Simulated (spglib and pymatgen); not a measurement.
## HfCuGeAs in P4/nmm

Space group P4/nmm, origin choice 1 (No. 129); a = 3.7329 Å, b = 3.7329 Å, c = 9.4947 Å, α = 90.00°, β = 90.00°, γ = 90.00°

| atom | site | symmetry | x | y | z |
|---|---|---|---|---|---|
| Hf | 2c | 4mm | 0.5000 | 0.0000 | 0.2269 |
| Cu | 2b | -4m2 | 0.5000 | 0.5000 | 0.5000 |
| Ge | 2a | -4m2 | 0.0000 | 0.0000 | 0.0000 |
| As | 2c | 4mm | 0.0000 | 0.5000 | 0.3198 |

The cell is strained by -3 % along [110]; perpendicular directions and fractional coordinates are kept.

Q: What space group results, and how do the sites split?

A: Orthorhombic, point group mmm (order 8, from 16), Pearson symbol oS16. Geometry alone; nothing is said of energy. Sites in one of the equivalent settings:

Space group Cmme (No. 67); a = 5.121 Å, b = 5.279 Å, c = 9.495 Å, α = β = γ = 90.00°

```
atom  site  symmetry       x       y       z
----  ----  --------  ------  ------  ------
Hf      4g       mm2  0.0000  0.7500  0.2269
Cu      4b       222  0.2500  0.5000  0.5000
Ge      4a       222  0.2500  0.0000  0.0000
As      4g       mm2  0.0000  0.2500  0.3198
```

Structure: Materials Project mp-1080723, relaxed with DFT. By spglib and pymatgen, symprec 0.01 Å.
